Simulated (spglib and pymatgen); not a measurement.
**TbCd$_{3}$ in P6₃/mmc**

Space group P6₃/mmc (No. 194); a = b = 6.6679 Å, c = 4.9953 Å, α = β = 90.00°, γ = 120.00°

| atom | site | symmetry | x | y | z |
|---|---|---|---|---|---|
| Tb | 2d | -6m2 | 0.6667 | 0.3333 | 0.2500 |
| Cd | 6h | mm2 | 0.1622 | 0.3244 | 0.2500 |

Task: Expand the sites to the full conventional cell.

Result: 8 atoms, in fractional coordinates:

```csv
atom,x,y,z
Tb,0.3333,0.6667,0.7500
Tb,0.6667,0.3333,0.2500
Cd,0.1622,0.3244,0.2500
Cd,0.1622,0.8378,0.2500
Cd,0.3244,0.1622,0.7500
Cd,0.6756,0.8378,0.2500
Cd,0.8378,0.1622,0.7500
Cd,0.8378,0.6756,0.7500
```

Structure: Materials Project mp-30498, relaxed with DFT. By spglib and pymatgen, symprec 0.01 Å.
